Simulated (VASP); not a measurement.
# CaCdSO: structure and properties in VASP, part 7 of 9

Aim: relax CaCdSO, then compute properties on the relaxed cell. The cell is invented: it takes the structure of a Materials Project entry for Cd2TeS (space group 156 there), with some of its atoms replaced by other elements, volume scaled by an estimate. It may not be a known or stable phase. The atoms of the start are displaced at random from the sites of a P3m1 cell.

VASP 6.6.1, plane waves and PAW; the level of theory is named at each step.

So far, gap on the k-mesh (eV): step 3 (rough relaxation of the start cell, PW91) 0.440; step 4 (relaxing cell and atoms (PW91)) 0.438; step 5 (single point with fields (PW91)) 0.438; step 7 (density of states (PW91)) 0.437; step 9 (a semilocal run for the hybrid's start, PBE) 0.447.

The structure was built from a prototype and need not be the compound's stable phase.

## (11) Band structure (PW91 + SOC)

This step: PW91, spin-orbit coupling; plane waves and PAW (Cd, Ca_sv, S, O); invented cell (VASP 6.6.1).

Levels along the symmetry lines show where the bands peak and cross; KPOINTS_OPT computes them in the converged potential. Spin-orbit coupling needs spinors and the noncollinear program, where each band holds one electron.

Input file INCAR:

```
SYSTEM = CaCdSO
PREC = Accurate
ENCUT = 520
EDIFF = 1E-06
NELM = 100
ISMEAR = -1
SIGMA = 0.05
LREAL = .FALSE.
ALGO = Normal
GGA = 91
LNONCOLLINEAR = .TRUE.
MAGMOM = 0 0 0 0 0 0 0 0 0 0 0 0
NBANDS = 46
GGA_COMPAT = .FALSE.
LASPH = .TRUE.
LSORBIT = .TRUE.
LORBIT = 11
LWAVE = .FALSE.
LCHARG = .FALSE.
KPAR = 2
```

Input file POSCAR:

```
CaCdSO
1.0
    3.9936749257      0.0040281019      0.0069132978
   -1.9932527652      3.4498953505      0.0020860786
    0.0103428554      0.0070203426      6.6224962385
Cd Ca S O
1 1 1 1
Direct
    0.6665824043      0.3379400382      0.5222417658
    0.9972965735      0.0019716231      0.9575065359
    0.6615469554      0.3338062330      0.1450350425
    0.9975140668      0.0030691058      0.6235846559
```

Input file KPOINTS:

```
Automatic mesh
0
Gamma
6 6 4
0 0 0
```

Input file KPOINTS_OPT:

```
Line mode
16
Line-mode
Reciprocal
  0.50000000  -0.50000000   0.00000000 X
  0.00000000   0.00000000   0.00000000 GAMMA

  0.00000000   0.00000000   0.00000000 GAMMA
  0.00000000   0.00000000   0.50000000 Y

  0.50000000  -0.50000000   0.50000000 L
  0.00000000   0.00000000   0.00000000 GAMMA

  0.00000000   0.00000000   0.00000000 GAMMA
 -0.50000000   0.00000000  -0.50000000 Z

  0.00000000  -0.50000000  -0.50000000 N
  0.00000000   0.00000000   0.00000000 GAMMA

  0.00000000   0.00000000   0.00000000 GAMMA
 -0.50000000   0.00000000   0.00000000 M

  0.00000000  -0.50000000   0.00000000 R
  0.00000000   0.00000000   0.00000000 GAMMA
```

The projector-augmented-wave data sets are Cd, Ca_sv, S and O (PBE family, release 64).

Run with:

```
$ mpirun -np 2 vasp_ncl
```

Log:

```text
[... set-up lines as in an earlier step ...]
 entering main loop
       N       E                     dE             d eps       ncg     rms          rms(c)
DAV:   1     0.299375533122E+03    0.29938E+03   -0.16352E+04 13248   0.139E+03
DAV:   2     0.589395742931E+01   -0.29348E+03   -0.28156E+03 14820   0.386E+02
DAV:   3    -0.200443155919E+02   -0.25938E+02   -0.25688E+02 18028   0.106E+02
DAV:   4    -0.210535390853E+02   -0.10092E+01   -0.10056E+01 21570   0.179E+01
DAV:   5    -0.210822797810E+02   -0.28741E-01   -0.28736E-01 17664   0.253E+00    0.110E+01
DAV:   6    -0.177111626965E+02    0.33711E+01   -0.15116E+01 20412   0.472E+01    0.795E+00
DAV:   7    -0.174733193168E+02    0.23784E+00   -0.25273E+00 15924   0.116E+01    0.491E+00
DAV:   8    -0.173949844585E+02    0.78335E-01   -0.71298E-01 16282   0.609E+00    0.155E+00
DAV:   9    -0.173836457067E+02    0.11339E-01   -0.13561E-01 16284   0.268E+00    0.595E-01
DAV:  10    -0.173835415232E+02    0.10418E-03   -0.17957E-02 14956   0.930E-01    0.345E-01
DAV:  11    -0.173841404216E+02   -0.59890E-03   -0.26284E-03 18120   0.338E-01    0.217E-01
DAV:  12    -0.173846387353E+02   -0.49831E-03   -0.47930E-04 15304   0.154E-01    0.969E-02
DAV:  13    -0.173848665287E+02   -0.22779E-03   -0.44892E-04 15656   0.125E-01    0.486E-02
DAV:  14    -0.173848745300E+02   -0.80012E-05   -0.36111E-05 16966   0.388E-02    0.199E-02
DAV:  15    -0.173848806254E+02   -0.60954E-05   -0.91503E-06 15858   0.177E-02    0.645E-03
DAV:  16    -0.173848812382E+02   -0.61287E-06   -0.11850E-06 13548   0.669E-03
   1 F= -.17384881E+02 E0= -.17384655E+02  d E =-.452581E-03  mag=     0.0000     0.0000     0.0000
 Start KPOINTS_OPT (optional k-point list driver)
k-point batch [1-112\112]
       N       E                     dE             ncg
DAV:   1     0.100821673536E+04   -0.44449E+05    10304
DAV:   2    -0.314830675822E+05   -0.32491E+05    11924
DAV:   3    -0.340415761324E+05   -0.25585E+04    14072
DAV:   4    -0.341531258862E+05   -0.11155E+03    16952
DAV:   5    -0.341561585134E+05   -0.30326E+01    13736
DAV:   6    -0.341562152050E+05   -0.56692E-01    14384
DAV:   7    -0.341562175188E+05   -0.23137E-02    14880
DAV:   8    -0.341562175593E+05   -0.40493E-04    13008
DAV:   9    -0.341562175603E+05   -0.10020E-05     8406
DAV:  10    -0.341562175606E+05   -0.31904E-06     7528
```

Wall time 9.6 min (2 MPI ranks of Intel Xeon 6975P-C (Granite Rapids), shared host); peak memory 3 GiB; 19 min of CPU time.

Parts of OUTCAR (step 11):

```text
   k-points           NKPTS =    144   k-points in BZ     NKDIM =    144   number of bands    NBANDS=     46

   NELECT =      34.0000    total number of electrons

 E-fermi :   0.7734

 k-point     1 :       0.0000    0.0000    0.0000
  band No.  band energies     occupation
    ...
     30      -0.1651      1.00000
     31       0.3541      0.99977
     32       0.3541      0.99977
     33       0.4088      0.99932
     34       0.4088      0.99932
     35       0.9159      0.05468
     36       0.9159      0.05467
     37       6.3330      0.00000
     38       6.3330      0.00000
     39       6.3587      0.00000
    ...

  Total       -0.0084727      0.0064369     -0.0304535     -0.0021869     -0.0065446     -0.0055967
  in kB       -0.1486892      0.1129624     -0.5344363     -0.0383791     -0.1148537     -0.0982185
  external PRESSURE =      -0.1900544 kB  Pullay stress =       0.0000000 kB

 POSITION                                       TOTAL-FORCE (eV/Angst)
 -----------------------------------------------------------------------------------
      1.99391      1.17221      3.46386        -0.000027      0.000067      0.003695
      3.98885      0.01754      6.34798        -0.001378      0.004503     -0.003477
      1.97814      1.15528      0.96576         0.000182     -0.003486      0.000266
      3.98408      0.01898      4.13659         0.001224     -0.001083     -0.000484
 -----------------------------------------------------------------------------------
    total drift:                                0.000124      0.000152      0.000825

  FREE ENERGIE OF THE ION-ELECTRON SYSTEM (eV)
  ---------------------------------------------------
  free  energy   TOTEN  =       -17.3848812382 eV

  energy  without entropy=      -17.3844286569  energy(sigma->0) =      -17.38465495

 Spin-Orbit-Coupling matrix elements
 Ion:    1  E_soc:     -0.0512597
 Ion:    2  E_soc:     -0.0058746
 Ion:    3  E_soc:     -0.0018959
 Ion:    4  E_soc:     -0.0003498

 magnetization (x)
# of ion       s       p       d       tot
------------------------------------------
    1       -0.000  -0.000   0.000  -0.000
    2       -0.000  -0.000   0.000  -0.000
    3        0.000  -0.000   0.000  -0.000
    4       -0.000   0.000   0.000   0.000
--------------------------------------------------
tot         -0.000  -0.000   0.000  -0.000

 magnetization (y)
# of ion       s       p       d       tot
------------------------------------------
    1        0.000  -0.000   0.000   0.000
    2       -0.000  -0.000  -0.000  -0.000
    3       -0.000   0.000   0.000   0.000
    4        0.000   0.000   0.000   0.000
--------------------------------------------------
tot         -0.000   0.000  -0.000   0.000

 magnetization (z)
# of ion       s       p       d       tot
------------------------------------------
    1       -0.000  -0.000   0.000  -0.000
    2       -0.000  -0.000  -0.000  -0.000
    3       -0.000   0.000   0.000   0.000
    4       -0.000   0.000   0.000   0.000
--------------------------------------------------
tot         -0.000   0.000  -0.000   0.000

[... 6 parts as in an earlier step ...]

[... 10 further parts left out ...]
```

LASPH is on here and off in scalar runs of this session, so a comparison with those holds both changes.

Numbers from this step:

| Property | Result |
| --- | --- |
| SCF cycles | 16 |
| bands | 46 |
| irreducible k-points | 144 |
| free energy (TOTEN) | -17.38 eV |
| energy at zero smearing | -17.38 eV |
| Fermi energy | 0.7734 eV |
| pressure | -0.01901 GPa |
| least gap on mesh and path | 0.4197 eV |
| least direct gap on mesh and path | 0.5071 eV |

On-site spin-orbit energy by atom:

```csv
atom,on-site spin-orbit energy (eV)
Cd1,-0.0513
Ca2,-0.0059
S3,-0.0019
O4,-0.0003
```

The electronic bands at the labelled points (eV, zero at the valence-band top; v1 is the highest filled band, c1 the lowest empty one):

```csv
point,v4,v3,v2,v1,c1,c2,c3,c4
X,-0.88,-0.88,-0.19,-0.19,3.52,3.52,4.34,4.34
0.47 of the way,-0.70,-0.69,-0.15,-0.15,2.26,2.27,4.64,4.64
Γ,-0.14,-0.14,-0.09,-0.09,0.42,0.42,5.84,5.84
0.47 of the way,-0.10,-0.10,-0.05,-0.05,0.98,0.98,5.23,5.23
Y,-0.05,-0.05,0.00,0.00,1.90,1.90,3.92,3.92
jump to L,-0.56,-0.56,-0.09,-0.09,3.74,3.74,4.53,4.53
0.47 of the way,-0.52,-0.52,-0.10,-0.10,2.56,2.59,4.47,4.47
Γ,-0.14,-0.14,-0.09,-0.09,0.42,0.42,5.84,5.84
0.53 of the way,-0.62,-0.61,-0.08,-0.08,2.55,2.56,4.54,4.54
Z,-0.56,-0.56,-0.08,-0.08,3.74,3.74,4.52,4.52
jump to N,-0.56,-0.56,-0.09,-0.09,3.75,3.75,4.53,4.53
0.47 of the way,-0.52,-0.52,-0.11,-0.10,2.56,2.59,4.47,4.47
Γ,-0.14,-0.14,-0.09,-0.09,0.42,0.42,5.84,5.84
0.47 of the way,-0.68,-0.67,-0.13,-0.13,1.98,1.99,4.78,4.78
M,-0.88,-0.88,-0.17,-0.17,3.52,3.52,4.33,4.33
jump to R,-0.87,-0.87,-0.19,-0.19,3.52,3.52,4.34,4.34
0.47 of the way,-0.70,-0.68,-0.15,-0.15,2.26,2.27,4.64,4.64
Γ,-0.14,-0.14,-0.09,-0.09,0.42,0.42,5.84,5.84
```

Of the projections kept (Cd, Ca, S, O), the largest for each band there, as a share of the weight inside these atoms' spheres; weight between the spheres isn't counted:

```csv
point,v4,v3,v2,v1,c1,c2,c3,c4
X,O 0.66,O 0.66,S 0.84,S 0.84,Cd 0.49,Cd 0.49,Ca 0.71,Ca 0.71
Γ,S 0.82,S 0.82,S 0.82,S 0.82,Cd 0.60,Cd 0.60,Ca 0.95,Ca 0.95
Y,S 0.73,S 0.73,S 0.74,S 0.74,Cd 0.51,Cd 0.51,Ca 0.33,Ca 0.33
L,O 0.53,O 0.53,S 0.78,S 0.78,Ca 0.41,Ca 0.41,Ca 0.57,Ca 0.57
Γ,S 0.82,S 0.82,S 0.82,S 0.82,Cd 0.60,Cd 0.60,Ca 0.95,Ca 0.95
Z,O 0.53,O 0.53,S 0.78,S 0.78,Ca 0.40,Ca 0.40,Ca 0.56,Ca 0.56
```

The gap moves by -0.02 eV against PW91, which ran on another mesh.

## (12) Volume scan with PW91

This step: PW91; plane waves and PAW (Cd, Ca_sv, S, O); invented cell (VASP 6.6.1).

An equation of state needs energies on both sides of the minimum, all on one mesh and cutoff.

Input file INCAR:

```
SYSTEM = CaCdSO
PREC = Accurate
ENCUT = 520
EDIFF = 1E-06
NELM = 100
ISMEAR = -1
SIGMA = 0.05
LREAL = .FALSE.
ALGO = Normal
GGA = 91
NBANDS = 23
LORBIT = 11
LWAVE = .FALSE.
LCHARG = .FALSE.
KPAR = 2
ISIF = 2
```

Input file POSCAR:

```
CaCdSO
1.0
    3.9121484799      0.0039458727      0.0067721705
   -1.9525627199      3.3794695619      0.0020434936
    0.0101317175      0.0068770301      6.4873053203
Cd Ca S O
1 1 1 1
Direct
    0.6665824043      0.3379400382      0.5222417658
    0.9972965735      0.0019716231      0.9575065359
    0.6615469554      0.3338062330      0.1450350425
    0.9975140668      0.0030691058      0.6235846559
```

Input file KPOINTS:

```
Automatic mesh
0
Gamma
8 8 4
0 0 0
```

Run with:

```
$ mpirun -np 2 vasp_std
```

Log:

```text
[... set-up lines as in an earlier step ...]
 entering main loop
       N       E                     dE             d eps       ncg     rms          rms(c)
DAV:   1     0.274372576832E+03    0.27437E+03   -0.16499E+04  6072   0.139E+03
DAV:   2    -0.170621729231E+01   -0.27608E+03   -0.26528E+03  6924   0.371E+02
DAV:   3    -0.200531898043E+02   -0.18347E+02   -0.18189E+02  8160   0.921E+01
DAV:   4    -0.210025774913E+02   -0.94939E+00   -0.94836E+00 10143   0.148E+01
DAV:   5    -0.210082025863E+02   -0.56251E-02   -0.56248E-02  7979   0.140E+00    0.111E+01
DAV:   6    -0.176839868073E+02    0.33242E+01   -0.15559E+01  9431   0.466E+01    0.832E+00
DAV:   7    -0.173769989110E+02    0.30699E+00   -0.22829E+00  7825   0.109E+01    0.518E+00
DAV:   8    -0.172837927405E+02    0.93206E-01   -0.57875E-01  7743   0.568E+00    0.156E+00
DAV:   9    -0.172837859395E+02    0.68010E-05   -0.75586E-02  7254   0.213E+00    0.524E-01
DAV:  10    -0.172840809164E+02   -0.29498E-03   -0.89064E-03  7812   0.579E-01    0.309E-01
DAV:  11    -0.172848450921E+02   -0.76418E-03   -0.16599E-03  8277   0.348E-01    0.150E-01
DAV:  12    -0.172851633476E+02   -0.31826E-03   -0.11766E-03  7200   0.221E-01    0.561E-02
DAV:  13    -0.172851894984E+02   -0.26151E-04   -0.99493E-05  7753   0.953E-02    0.331E-02
DAV:  14    -0.172851987826E+02   -0.92842E-05   -0.14400E-05  8312   0.258E-02    0.126E-02
DAV:  15    -0.172852023046E+02   -0.35220E-05   -0.52397E-06  5968   0.148E-02    0.346E-03
DAV:  16    -0.172852026192E+02   -0.31458E-06   -0.71858E-07  5598   0.555E-03
   1 F= -.17285203E+02 E0= -.17285134E+02  d E =-.137378E-03
```

Wall time 60 s (2 MPI ranks); peak memory 0.82 GiB.

From OUTCAR (step 12):

```text
   ENCUT  =  520.0 eV  38.22 Ry    6.18 a.u.   7.27  7.26 12.06*2*pi/ulx,y,z

   NELECT =      34.0000    total number of electrons

 E-fermi :   1.1910

 k-point     1 :       0.0000    0.0000    0.0000
  band No.  band energies     occupation
    ...
     13       0.0945      2.00000
     14       0.0968      2.00000
     15       0.1400      2.00000
     16       0.7097      1.99987
     17       0.7215      1.99983
     18       1.3743      0.04992
     19       6.8081      0.00000
     20       6.8354      0.00000
     21       7.3256      0.00000
     22       7.7649      0.00000
    ...

  Total        1.9002217      1.9273539      2.7057262     -0.0084974      0.0034317      0.0071607
  in kB       35.4760731     35.9826171     50.5143918     -0.1586423      0.0640685      0.1336858
  external PRESSURE =      40.6576940 kB  Pullay stress =       0.0000000 kB

 POSITION                                       TOTAL-FORCE (eV/Angst)
 -----------------------------------------------------------------------------------
      1.95321      1.14828      3.39315        -0.003041     -0.002522      0.171643
      3.90742      0.01718      6.21840         0.000793      0.006467     -0.047789
      1.93776      1.13170      0.94605        -0.003716     -0.008180      0.090277
      3.90275      0.01860      4.05215         0.005963      0.004235     -0.214130
 -----------------------------------------------------------------------------------
    total drift:                               -0.000733      0.000727     -0.000217

  FREE ENERGIE OF THE ION-ELECTRON SYSTEM (eV)
  ---------------------------------------------------
  free  energy   TOTEN  =       -17.2852026192 eV

  energy  without entropy=      -17.2850652414  energy(sigma->0) =      -17.28513393

[... 2 parts as in an earlier step ...]

[... 14 further parts left out ...]
```

The scan keeps the cell's shape and the fractional positions fixed.

This step gave:

```yaml
bands: 23
irreducible_k_points: 132
free_energy_toten: -17.29 eV
energy_at_zero_smearing: -17.29 eV
fermi_energy: 1.191 eV
pressure: 4.066 GPa
gap_on_the_k_mesh: 0.5454 eV
least_direct_gap_on_the_k_mesh: 0.6528 eV
```

Force by atom:

```csv
atom,x (eV/Å),y (eV/Å),z (eV/Å),size
Cd1,-0.003,-0.003,0.172,0.172
Ca2,0.001,0.006,-0.048,0.048
S3,-0.004,-0.008,0.090,0.091
O4,0.006,0.004,-0.214,0.214
```

The pressure here is 4.07 GPa.

## (13) Volume scan with PW91 (run 2)

INCAR is that of step 12.

Input file POSCAR:

```
CaCdSO
1.0
    3.9396997291      0.0039736614      0.0068198634
   -1.9663136147      3.4032694274      0.0020578849
    0.0102030699      0.0069254615      6.5329920742
Cd Ca S O
1 1 1 1
Direct
    0.6665824043      0.3379400382      0.5222417658
    0.9972965735      0.0019716231      0.9575065359
    0.6615469554      0.3338062330      0.1450350425
    0.9975140668      0.0030691058      0.6235846559
```

KPOINTS is that of step 12.

Run with:

```
$ mpirun -np 2 vasp_std
```

Log:

```text
[... set-up lines as in an earlier step ...]
 entering main loop
       N       E                     dE             d eps       ncg     rms          rms(c)
DAV:   1     0.272968034340E+03    0.27297E+03   -0.16387E+04  6072   0.139E+03
DAV:   2    -0.141640639437E+01   -0.27438E+03   -0.26279E+03  6916   0.369E+02
DAV:   3    -0.200372035010E+02   -0.18621E+02   -0.18489E+02  8053   0.921E+01
DAV:   4    -0.210301020520E+02   -0.99290E+00   -0.99176E+00 10350   0.151E+01
DAV:   5    -0.210359791644E+02   -0.58771E-02   -0.58767E-02  7999   0.140E+00    0.110E+01
DAV:   6    -0.177370584745E+02    0.32989E+01   -0.15787E+01  9332   0.463E+01    0.825E+00
DAV:   7    -0.174157466789E+02    0.32131E+00   -0.23165E+00  7832   0.108E+01    0.504E+00
DAV:   8    -0.173211635184E+02    0.94583E-01   -0.56574E-01  7737   0.554E+00    0.153E+00
DAV:   9    -0.173220618731E+02   -0.89835E-03   -0.70950E-02  7240   0.205E+00    0.508E-01
DAV:  10    -0.173224806908E+02   -0.41882E-03   -0.78871E-03  7856   0.528E-01    0.305E-01
DAV:  11    -0.173233111592E+02   -0.83047E-03   -0.14983E-03  8453   0.333E-01    0.145E-01
DAV:  12    -0.173236480671E+02   -0.33691E-03   -0.11234E-03  7144   0.210E-01    0.531E-02
DAV:  13    -0.173236772004E+02   -0.29133E-04   -0.92201E-05  7668   0.890E-02    0.320E-02
DAV:  14    -0.173236876425E+02   -0.10442E-04   -0.15475E-05  8340   0.261E-02    0.110E-02
DAV:  15    -0.173236907793E+02   -0.31368E-05   -0.47838E-06  5961   0.137E-02    0.305E-03
DAV:  16    -0.173236911220E+02   -0.34276E-06   -0.68188E-07  5629   0.537E-03
   1 F= -.17323691E+02 E0= -.17323598E+02  d E =-.185399E-03
```

It took 66 s on 2 MPI ranks; peak memory 0.84 GiB; 2.2 min of CPU time.

OUTCAR, selected parts (step 13):

```text
   ENCUT  =  520.0 eV  38.22 Ry    6.18 a.u.   7.33  7.31 12.15*2*pi/ulx,y,z

   NELECT =      34.0000    total number of electrons

 E-fermi :   1.0496

 k-point     1 :       0.0000    0.0000    0.0000
  band No.  band energies     occupation
    ...
     13      -0.0200      2.00000
     14      -0.0172      2.00000
     15       0.0345      2.00000
     16       0.5945      1.99978
     17       0.6061      1.99972
     18       1.2148      0.07086
     19       6.6450      0.00000
     20       6.6718      0.00000
     21       7.1117      0.00000
     22       7.5418      0.00000
    ...

  Total        1.2230793      1.2461231      1.7442037     -0.0063154      0.0001029      0.0025861
  in kB       22.3584918     22.7797450     31.8849032     -0.1154479      0.0018818      0.0472748
  external PRESSURE =      25.6743800 kB  Pullay stress =       0.0000000 kB

 POSITION                                       TOTAL-FORCE (eV/Angst)
 -----------------------------------------------------------------------------------
      1.96697      1.15637      3.41704        -0.001947     -0.001489      0.111942
      3.93494      0.01730      6.26219        -0.000007      0.005738     -0.031193
      1.95141      1.13967      0.95271        -0.002404     -0.006527      0.058052
      3.93023      0.01873      4.08068         0.004358      0.002278     -0.138800
 -----------------------------------------------------------------------------------
    total drift:                               -0.000337      0.000647      0.000802

  FREE ENERGIE OF THE ION-ELECTRON SYSTEM (eV)
  ---------------------------------------------------
  free  energy   TOTEN  =       -17.3236911220 eV

  energy  without entropy=      -17.3235057227  energy(sigma->0) =      -17.32359842

[... 3 parts as in an earlier step ...]

[... 13 further parts left out ...]
```

Numbers from this step:

```
free energy (TOTEN)            : -17.32 eV
energy at zero smearing        : -17.32 eV
Fermi energy                   : 1.050 eV
pressure                       : 2.567 GPa
gap on the k-mesh              : 0.5085 eV
least direct gap on the k-mesh : 0.6087 eV
```

Force by atom:

```csv
atom,x (eV/Å),y (eV/Å),z (eV/Å),size
Cd1,-0.002,-0.001,0.112,0.112
Ca2,0.000,0.006,-0.031,0.032
S3,-0.002,-0.007,0.058,0.058
O4,0.004,0.002,-0.139,0.139
```

The pressure falls from 4.07 to 2.57 GPa.

The run ends at a pressure of 2.57 GPa, with forces up to 0.14 eV/Å.

[end of part 7 of 9]

[Lines on the potential files, build, host, timing and source positions are cut from VASP's logs without a mark.]

[Logs are printed without paths, hosts, clocks, repeated set-up lines and the standing remarks that a program may print on its own settings, such as how far it seeks lower states.]

[Hosts, paths, dates, database ids (printed as entryN), source tags and the programs' standing remarks are cut or masked in the printed files.]

[A measured line is paired with the nearest computed mode of its activity, which favours agreement.]

[In band tables of VASP the shares of atoms and orbitals are scaled to a sum of 1 inside the atoms' spheres.]
